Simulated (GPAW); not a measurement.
**Work function of 1T-CdClBr monolayer at several levels**

Aim: the work function of both faces of 1T-CdClBr monolayer, and its spread over functionals and bases. Where a layer proves gapped, the work function hangs on where the smearing puts the Fermi level, and the band edges take its place.

Calculated with GPAW 26.7.0; GPAW, PAW setups; layer in a repeated cell with vacuum, relaxation of atoms and in-plane cell, in the first sound run; inputs show where later runs differ.

**1. The structure**

The cell holds 3 atoms: 1 Br, 1 Cd and 1 Cl. Its edges and angles: a = 3.990 Å, b = 3.990 Å, c = 16.074 Å, α = 90.0°, β = 90.0°, γ = 120.0°. Vacuum lies along c.

**2. Relaxing the atoms**

Forces are removed first; all later runs use this geometry.

run.py

```python
import json
import numpy as np
from ase import Atoms
from ase.filters import FrechetCellFilter
from ase.optimize import BFGS
from gpaw import GPAW, PW

slab = Atoms(
    ['Br', 'Cd', 'Cl'],
    positions=[
        [1.99500, 1.15181, 7.00000],
        [0.00000, 0.00000, 8.17943],
        [-0.00000, 2.30363, 9.07385]],
    cell=[[3.99, 0.0, 0.0], [-1.995, 3.45544, 0.0], [0.0, 0.0, 16.0739]],
    pbc=[True, True, True])

slab.calc = GPAW(mode=PW(600), xc='PBE', kpts={'size': (9, 9, 1), 'gamma': True},
                 occupations={'name': 'fermi-dirac', 'width': 0.05}, nbands='160%',
                 convergence={'density': 1e-05}, maxiter=200,
                 symmetry={'tolerance': 1e-3}, txt='slab.txt')
result = {}
# The in-plane cell is free; stress needs a cell that repeats along all three vectors
path = []
opt = BFGS(FrechetCellFilter(slab, mask=[1, 1, 0, 0, 0, 1]), maxstep=0.2)
opt.attach(lambda: path.append((slab.get_potential_energy(), slab.positions.tolist(), slab.get_forces().tolist())))
result['relaxed'] = bool(opt.run(fmax=0.02, steps=45))
result['path'] = path
result['cell'] = slab.cell.tolist()
print('in-plane lattice', slab.cell.cellpar().round(4)[[0, 1, 5]])
energy = slab.get_potential_energy()
fermi = slab.calc.get_fermi_level()
v = slab.calc.get_electrostatic_potential().mean((0, 1)) - fermi
n = slab.calc.get_pseudo_density().mean((0, 1))
L = slab.cell[2, 2]
z = np.arange(len(v)) * L / len(v)
low, high = slab.positions[:, 2].min(), slab.positions[:, 2].max()
below, above = np.interp([low - 4.8, high + 4.8], z, v)
slopes = [np.interp(x, z, np.gradient(v, z)) for x in (low - 4.8, high + 4.8)]
eps = np.array([[slab.calc.get_eigenvalues(k, s) for k in range(len(slab.calc.get_ibz_k_points()))]
                for s in range(slab.calc.get_number_of_spins())]) - fermi
top, bottom = eps[eps < 0].max(), eps[eps > 0].min()
dipole = slab.get_dipole_moment()[2]
print(f'energy {energy:.4f} eV, Fermi level {fermi:.4f} eV, dipole {dipole:.5f} e A')
print(f'potential 4.8 A off the faces, from the Fermi level: lower {below:.4f} eV, upper {above:.4f} eV')
print(f'slope of the potential there: lower {slopes[0]:.5f}, upper {slopes[1]:.5f} eV/A')
print(f'nearest levels on the mesh: {top:.4f} and {bottom:.4f} eV')
print('magnetic moment', round(slab.get_magnetic_moment(), 3))
result.update(energy=energy, fermi=fermi, dipole=dipole, below=below, above=above, slopes=slopes, edges=[top, bottom],
              z=z.tolist(), v=v.tolist(), n=n.tolist(), positions=slab.positions.tolist(),
              forces=slab.get_forces(apply_constraint=False).tolist(), moments=slab.get_magnetic_moments().tolist())
json.dump(result, open('result.json', 'w'))
```

On the command line:

```console
OMP_NUM_THREADS=1 OPENBLAS_NUM_THREADS=1 python run.py
```

Output:

```text
Step          Energy          fmax
BFGS:    0       -5.969464        3.202841
BFGS:    1       -6.426983        2.479725
BFGS:    2       -7.076424        0.991815
BFGS:    3       -7.148935        0.573887
BFGS:    4       -7.168226        0.432364
BFGS:    5       -7.184318        0.524200
BFGS:    6       -7.218167        0.594884
BFGS:    7       -7.257956        0.528178
BFGS:    8       -7.292196        0.350607
BFGS:    9       -7.309005        0.366576
BFGS:   10       -7.313053        0.283531
BFGS:   11       -7.316102        0.171224
BFGS:   12       -7.318762        0.072941
BFGS:   13       -7.319362        0.020293
BFGS:   14       -7.319412        0.003328
in-plane lattice [  3.9806   3.9806 120.    ]
energy -7.3194 eV, Fermi level -2.3417 eV, dipole -0.01856 e A
potential 4.8 A off the faces, from the Fermi level: lower 5.6073 eV, upper 5.6601 eV
slope of the potential there: lower -0.01521, upper -0.01519 eV/A
nearest levels on the mesh: -1.7670 and 1.5355 eV
magnetic moment 0.0
```

The job ended after 7.5 min (1 thread of Arm Neoverse V2, shared host; peak memory 0.38 GiB).

Numbers from this step:

| Quantity | Value |
| --- | --- |
| dipole along the normal | -0.01856 e·Å |
| levels nearest the Fermi level on the mesh | -1.767, 1.535 eV from the Fermi level |

Table of electrostatic potential energy of an electron (without an applied field's), less the Fermi level, planar mean by z:

| z (Å) | electrostatic potential energy of an electron (without an applied field's), less the Fermi level, planar mean (eV) |
| --- | --- |
| 0.0 | 5.63 |
| 0.5 | 5.63 |
| 1.0 | 5.62 |
| 1.5 | 5.61 |
| 2.0 | 5.60 |
| 2.5 | 5.60 |
| 3.0 | 5.59 |
| 3.5 | 5.58 |
| 4.0 | 5.56 |
| 4.5 | 5.51 |
| 5.0 | 5.26 |
| 5.5 | 4.09 |
| 6.0 | -1.13 |
| 6.5 | -10.2 |
| 7.0 | -4.95 |
| 7.5 | -2.90 |
| 8.0 | -9.94 |
| 8.5 | -7.14 |
| 9.0 | -3.38 |
| 9.5 | -10.5 |
| 10.0 | -1.49 |
| 10.5 | 4.28 |
| 11.0 | 5.44 |
| 11.5 | 5.65 |
| 12.0 | 5.69 |
| 12.5 | 5.69 |
| 13.0 | 5.68 |
| 13.5 | 5.67 |
| 14.0 | 5.67 |
| 14.5 | 5.66 |
| 15.0 | 5.65 |
| 15.5 | 5.64 |

Pseudo valence density, planar mean against z:

z (Å), pseudo valence density, planar mean (e/Å³) and a bar:
```
        3      0.000 
        4      0.001 
        5      0.017 #
        6      0.253 ##########
        7      0.331 #############
        8      0.785 ##############################
        9      0.377 ##############
       10      0.298 ###########
       11      0.017 #
       12      0.001 
       13      0.000
```

The relaxation lowered the energy of the cell by 1.35 eV (energies extrapolated to zero smearing; the optimiser's log prints free energies). The largest force left on a free atom is 0.0033 eV/Å.

**3. The slab's potential**

The work function is the vacuum plateau of the electrostatic potential less the Fermi level; a dipole layer lets the two faces have plateaus of their own.

This step: GPAW, PAW setups; slab in vacuum (GPAW 26.7.0).

The cell differs from the one that the last finished run ended in (c 16.074 → 17.001 Å).

Edit run.py of step 2 so:

```diff
@@ -3,4 +3,2 @@
 from ase import Atoms
-from ase.filters import FrechetCellFilter
-from ase.optimize import BFGS
 from gpaw import GPAW, PW
@@ -10,21 +8,14 @@
     positions=[
-        [1.99500, 1.15181, 7.00000],
-        [0.00000, 0.00000, 8.17943],
-        [-0.00000, 2.30363, 9.07385]],
-    cell=[[3.99, 0.0, 0.0], [-1.995, 3.45544, 0.0], [0.0, 0.0, 16.0739]],
-    pbc=[True, True, True])
+        [1.99030, 1.14910, 7.00000],
+        [0.00000, 0.00000, 8.59784],
+        [-0.00000, 2.29820, 10.00106]],
+    cell=[[3.9806, -0.0, 0.0], [-1.9903, 3.4473, 0.0], [0.0, 0.0, 17.0011]],
+    pbc=[True, True, False])
 
-slab.calc = GPAW(mode=PW(600), xc='PBE', kpts={'size': (9, 9, 1), 'gamma': True},
+slab.calc = GPAW(mode=PW(400), xc='PBE', kpts={'size': (9, 9, 1), 'gamma': True},
                  occupations={'name': 'fermi-dirac', 'width': 0.05}, nbands='160%',
                  convergence={'density': 1e-05}, maxiter=200,
+                 poissonsolver={'dipolelayer': 'xy'},
                  symmetry={'tolerance': 1e-3}, txt='slab.txt')
 result = {}
-# The in-plane cell is free; stress needs a cell that repeats along all three vectors
-path = []
-opt = BFGS(FrechetCellFilter(slab, mask=[1, 1, 0, 0, 0, 1]), maxstep=0.2)
-opt.attach(lambda: path.append((slab.get_potential_energy(), slab.positions.tolist(), slab.get_forces().tolist())))
-result['relaxed'] = bool(opt.run(fmax=0.02, steps=45))
-result['path'] = path
-result['cell'] = slab.cell.tolist()
-print('in-plane lattice', slab.cell.cellpar().round(4)[[0, 1, 5]])
 energy = slab.get_potential_energy()
```

Output:

```text
energy -7.1827 eV, Fermi level -2.3259 eV, dipole -0.01370 e A
potential 4.8 A off the faces, from the Fermi level: lower 5.3495 eV, upper 5.5295 eV
slope of the potential there: lower -0.00007, upper 0.00005 eV/A
nearest levels on the mesh: -1.9657 and 1.3368 eV
magnetic moment 0.0
```

It took 14 s on 1 thread; peak memory 0.2 GiB.

This step gave:

- dipole along the normal: -0.01370 e·Å
- levels nearest the Fermi level on the mesh: -1.966, 1.337 eV from the Fermi level
- upper work function: 5.530 eV
- lower work function: 5.349 eV
- upper ionisation energy: 7.495 eV

The electrostatic potential energy of an electron (without an applied field's), less the Fermi level, planar mean by z:

| z (Å) | electrostatic potential energy of an electron (without an applied field's), less the Fermi level, planar mean (eV) |
| --- | --- |
| 0 | 5.44 |
| 1 | 5.35 |
| 2 | 5.35 |
| 3 | 5.35 |
| 4 | 5.35 |
| 5 | 5.28 |
| 6 | 3.61 |
| 7 | -10.7 |
| 8 | -3.61 |
| 9 | -6.53 |
| 10 | -10.8 |
| 11 | 4.31 |
| 12 | 5.49 |
| 13 | 5.53 |
| 14 | 5.53 |
| 15 | 5.53 |
| 16 | 5.53 |

Table of pseudo valence density, planar mean by z:

| z (Å) | pseudo valence density, planar mean (e/Å³) |
| --- | --- |
| 0.00 | 0 |
| 0.43 | 0 |
| 0.85 | 0 |
| 1.28 | 0 |
| 1.91 | 0 |
| 2.34 | 0 |
| 2.76 | 2.8e-6 |
| 3.19 | 1.2e-5 |
| 3.61 | 4.8e-5 |
| 4.04 | 1.9e-4 |
| 4.46 | 7.1e-4 |
| 4.89 | 0.00276 |
| 5.53 | 0.0214 |
| 5.95 | 0.0807 |
| 6.38 | 0.229 |
| 6.80 | 0.291 |
| 7.23 | 0.316 |
| 7.65 | 0.316 |
| 8.08 | 0.383 |
| 8.71 | 0.830 |
| 9.14 | 0.405 |
| 9.56 | 0.389 |
| 9.99 | 0.335 |
| 10.41 | 0.316 |
| 10.84 | 0.123 |
| 11.26 | 0.0310 |
| 11.90 | 0.00358 |
| 12.33 | 8.7e-4 |
| 12.75 | 2.1e-4 |
| 13.18 | 5.4e-5 |
| 13.60 | 1.4e-5 |
| 14.03 | 3.8e-6 |
| 14.45 | 1.4e-6 |
| 14.88 | 0 |
| 15.51 | 0 |
| 15.94 | 0 |
| 16.36 | 0 |
| 16.79 | 0 |

The layer is gapped, so the Fermi level lies somewhere inside the gap, set by smearing and numerics, and these work functions are no property of the material; the band edges below the vacuum level are. The potential is flat to 6.8e-5 eV/Å where it is read, so the vacuum is wide enough.

**4. Self-consistent run: xc = "vdW-DF2"**

The same geometry under vdW-DF2, to see how far the functional moves the levels against the vacuum (the van der Waals functionals take revPBE setups).

Edit run.py of step 3 so:

```diff
@@ -14,3 +14,3 @@
 
-slab.calc = GPAW(mode=PW(400), xc='PBE', kpts={'size': (9, 9, 1), 'gamma': True},
+slab.calc = GPAW(mode=PW(400), xc='vdW-DF2', kpts={'size': (9, 9, 1), 'gamma': True},
                  occupations={'name': 'fermi-dirac', 'width': 0.05}, nbands='160%',
```

Output:

```text
energy -199.8553 eV, Fermi level -2.4526 eV, dipole -0.01468 e A
potential 4.8 A off the faces, from the Fermi level: lower 5.5622 eV, upper 5.7552 eV
slope of the potential there: lower -0.00017, upper 0.00011 eV/A
nearest levels on the mesh: -2.0744 and 1.0039 eV
magnetic moment 0.0
```

Wall time 21 s (1 thread); peak memory 0.36 GiB.

Numbers from this step:

```yaml
dipole_along_the_normal: -0.01468 e·Å
levels_nearest_the_fermi_level_on_the_mesh: -2.074, 1.004 eV from the Fermi level
upper_work_function: 5.755 eV
lower_work_function: 5.562 eV
upper_ionisation_energy: 7.830 eV
```

Table of electrostatic potential energy of an electron (without an applied field's), less the Fermi level, planar mean by z:

| z (Å) | electrostatic potential energy of an electron (without an applied field's), less the Fermi level, planar mean (eV) |
| --- | --- |
| 0.0 | 5.66 |
| 0.5 | 5.56 |
| 1.0 | 5.56 |
| 1.5 | 5.56 |
| 2.0 | 5.56 |
| 2.5 | 5.56 |
| 3.0 | 5.56 |
| 3.5 | 5.56 |
| 4.0 | 5.56 |
| 4.5 | 5.54 |
| 5.0 | 5.48 |
| 5.5 | 5.16 |
| 6.0 | 3.69 |
| 6.5 | -2.30 |
| 7.0 | -10.7 |
| 7.5 | -4.56 |
| 8.0 | -3.83 |
| 8.5 | -10.9 |
| 9.0 | -6.72 |
| 9.5 | -4.08 |
| 10.0 | -10.8 |
| 10.5 | -0.574 |
| 11.0 | 4.46 |
| 11.5 | 5.50 |
| 12.0 | 5.70 |
| 12.5 | 5.74 |
| 13.0 | 5.75 |
| 13.5 | 5.75 |
| 14.0 | 5.75 |
| 14.5 | 5.76 |
| 15.0 | 5.76 |
| 15.5 | 5.76 |
| 16.0 | 5.76 |
| 16.5 | 5.76 |

The pseudo valence density, planar mean by z:

| z (Å) | pseudo valence density, planar mean (e/Å³) |
| --- | --- |
| 3 | 1.2e-5 |
| 4 | 2.1e-4 |
| 5 | 0.00470 |
| 6 | 0.0959 |
| 7 | 0.284 |
| 8 | 0.357 |
| 9 | 0.519 |
| 10 | 0.336 |
| 11 | 0.0776 |
| 12 | 0.00304 |
| 13 | 1.2e-4 |
| 14 | 7.0e-6 |

Force by atom:

| atom | x (eV/Å) | y (eV/Å) | z (eV/Å) | size |
| --- | --- | --- | --- | --- |
| Br1 | 0.000 | 0.000 | -0.554 | 0.554 |
| Cd2 | 0.000 | 0.000 | 0.070 | 0.070 |
| Cl3 | 0.000 | 0.000 | 0.483 | 0.483 |

The highest filled level lies 2.07 eV under the Fermi level, so the ionisation energy from the upper face is 5.755 + 2.07 = 7.830 eV, against 7.495 eV in the base run.

**5. OptPBE vdW: xc = "optPBE-vdW"**

The same geometry under optPBE-vdW, to see how far the functional moves the levels against the vacuum (the van der Waals functionals take revPBE setups).

Edit run.py of step 4 so:

```diff
@@ -14,3 +14,3 @@
 
-slab.calc = GPAW(mode=PW(400), xc='vdW-DF2', kpts={'size': (9, 9, 1), 'gamma': True},
+slab.calc = GPAW(mode=PW(400), xc='optPBE-vdW', kpts={'size': (9, 9, 1), 'gamma': True},
                  occupations={'name': 'fermi-dirac', 'width': 0.05}, nbands='160%',
```

Output:

```text
energy -39.7440 eV, Fermi level -2.3989 eV, dipole -0.01293 e A
potential 4.8 A off the faces, from the Fermi level: lower 5.4775 eV, upper 5.6475 eV
slope of the potential there: lower -0.00008, upper 0.00006 eV/A
nearest levels on the mesh: -2.0509 and 1.2338 eV
magnetic moment 0.0
```

Run time: 21 s. Hardware: 1 thread; peak memory 0.36 GiB.

This step gave:

- dipole along the normal: -0.01293 e·Å
- levels nearest the Fermi level on the mesh: -2.051, 1.234 eV from the Fermi level
- upper work function: 5.647 eV
- lower work function: 5.478 eV
- upper ionisation energy: 7.698 eV

The highest filled level lies 2.05 eV under the Fermi level, so the ionisation energy from the upper face is 5.647 + 2.05 = 7.698 eV, against 7.495 eV in the base run.

**6. Self-consistent run: xc = "revPBE"**

The same geometry under revPBE, to see how far the functional moves the levels against the vacuum.

Edit run.py of step 5 so:

```diff
@@ -14,3 +14,3 @@
 
-slab.calc = GPAW(mode=PW(400), xc='optPBE-vdW', kpts={'size': (9, 9, 1), 'gamma': True},
+slab.calc = GPAW(mode=PW(400), xc='revPBE', kpts={'size': (9, 9, 1), 'gamma': True},
                  occupations={'name': 'fermi-dirac', 'width': 0.05}, nbands='160%',
```

Output:

```text
energy -6.4839 eV, Fermi level -2.2278 eV, dipole -0.01325 e A
potential 4.8 A off the faces, from the Fermi level: lower 5.2539 eV, upper 5.4281 eV
slope of the potential there: lower -0.00007, upper 0.00005 eV/A
nearest levels on the mesh: -1.9906 and 1.4282 eV
magnetic moment 0.0
```

Wall time 15 s (1 thread); peak memory 0.2 GiB.

This step gave:

```
dipole along the normal                    : -0.01325 e·Å
levels nearest the Fermi level on the mesh : -1.991, 1.428 eV from the Fermi level
upper work function                        : 5.428 eV
lower work function                        : 5.254 eV
upper ionisation energy                    : 7.419 eV
```

The highest filled level lies 1.99 eV under the Fermi level, so the ionisation energy from the upper face is 5.428 + 1.99 = 7.419 eV, against 7.495 eV in the base run.

**7. Self-consistent run: xc = "LDA"**

The same geometry under LDA, to see how far the functional moves the levels against the vacuum.

Edit run.py of step 6 so:

```diff
@@ -14,3 +14,3 @@
 
-slab.calc = GPAW(mode=PW(400), xc='revPBE', kpts={'size': (9, 9, 1), 'gamma': True},
+slab.calc = GPAW(mode=PW(400), xc='LDA', kpts={'size': (9, 9, 1), 'gamma': True},
                  occupations={'name': 'fermi-dirac', 'width': 0.05}, nbands='160%',
```

Output:

```text
energy -8.5952 eV, Fermi level -2.6159 eV, dipole -0.01387 e A
potential 4.8 A off the faces, from the Fermi level: lower 5.6173 eV, upper 5.7996 eV
slope of the potential there: lower -0.00007, upper 0.00005 eV/A
nearest levels on the mesh: -1.8904 and 1.1734 eV
magnetic moment 0.0
```

Elapsed: 13 s, on 1 thread; peak memory 0.19 GiB.

Numbers from this step:

```yaml
dipole_along_the_normal: -0.01387 e·Å
levels_nearest_the_fermi_level_on_the_mesh: -1.890, 1.173 eV from the Fermi level
upper_work_function: 5.800 eV
lower_work_function: 5.617 eV
upper_ionisation_energy: 7.690 eV
```

The highest filled level lies 1.89 eV under the Fermi level, so the ionisation energy from the upper face is 5.800 + 1.89 = 7.690 eV, against 7.495 eV in the base run.

**8. Self-consistent run: xc = "RPBE"**

The same geometry under RPBE, to see how far the functional moves the levels against the vacuum.

Edit run.py of step 7 so:

```diff
@@ -14,3 +14,3 @@
 
-slab.calc = GPAW(mode=PW(400), xc='LDA', kpts={'size': (9, 9, 1), 'gamma': True},
+slab.calc = GPAW(mode=PW(400), xc='RPBE', kpts={'size': (9, 9, 1), 'gamma': True},
                  occupations={'name': 'fermi-dirac', 'width': 0.05}, nbands='160%',
```

Output:

```text
energy -6.4297 eV, Fermi level -2.2220 eV, dipole -0.01324 e A
potential 4.8 A off the faces, from the Fermi level: lower 5.2593 eV, upper 5.4333 eV
slope of the potential there: lower -0.00007, upper 0.00005 eV/A
nearest levels on the mesh: -1.9954 and 1.4394 eV
magnetic moment 0.0
```

Elapsed: 15 s, on 1 thread; peak memory 0.2 GiB.

Numbers from this step:

| Quantity | Value |
| --- | --- |
| dipole along the normal | -0.01324 e·Å |
| levels nearest the Fermi level on the mesh | -1.995, 1.439 eV from the Fermi level |
| upper work function | 5.433 eV |
| lower work function | 5.259 eV |
| upper ionisation energy | 7.429 eV |

Electrostatic potential energy of an electron (without an applied field's), less the Fermi level, planar mean against z:

| z (Å) | electrostatic potential energy of an electron (without an applied field's), less the Fermi level, planar mean (eV) |
| --- | --- |
| 0 | 5.35 |
| 1 | 5.26 |
| 2 | 5.26 |
| 3 | 5.26 |
| 4 | 5.26 |
| 5 | 5.18 |
| 6 | 3.51 |
| 7 | -10.8 |
| 8 | -3.76 |
| 9 | -6.68 |
| 10 | -10.9 |
| 11 | 4.21 |
| 12 | 5.39 |
| 13 | 5.43 |
| 14 | 5.43 |
| 15 | 5.43 |
| 16 | 5.43 |

The highest filled level lies 2.00 eV under the Fermi level, so the ionisation energy from the upper face is 5.433 + 2.00 = 7.429 eV, against 7.495 eV in the base run.

**9. Real-space grid: mode = "fd"**

A real-space grid is a second complete basis, so it checks the plane-wave result.

Edit run.py of step 8 so:

```diff
@@ -3,3 +3,3 @@
 from ase import Atoms
-from gpaw import GPAW, PW
+from gpaw import GPAW
 
@@ -14,3 +14,3 @@
 
-slab.calc = GPAW(mode=PW(400), xc='RPBE', kpts={'size': (9, 9, 1), 'gamma': True},
+slab.calc = GPAW(mode='fd', h=0.18, xc='PBE', kpts={'size': (9, 9, 1), 'gamma': True},
                  occupations={'name': 'fermi-dirac', 'width': 0.05}, nbands='160%',
```

Output:

```text
energy -7.3326 eV, Fermi level -5.2618 eV, dipole -0.01360 e A
potential 4.8 A off the faces, from the Fermi level: lower 5.1721 eV, upper 5.3515 eV
slope of the potential there: lower -0.00003, upper 0.00002 eV/A
nearest levels on the mesh: -2.1435 and 1.1623 eV
magnetic moment 0.0
```

Run time: 55 s. Hardware: 1 thread; peak memory 0.44 GiB.

This step gave:

- dipole along the normal: -0.01360 e·Å
- levels nearest the Fermi level on the mesh: -2.143, 1.162 eV from the Fermi level
- upper work function: 5.351 eV
- lower work function: 5.172 eV
- upper ionisation energy: 7.495 eV

[end of part 1 of 2]

[Logs are printed without paths, hosts, clocks, repeated set-up lines and the standing remarks that a program may print on its own settings, such as how far it seeks lower states.]

[Hosts, paths, dates, database ids (printed as entryN), source tags and the programs' standing remarks are cut or masked in the printed files.]
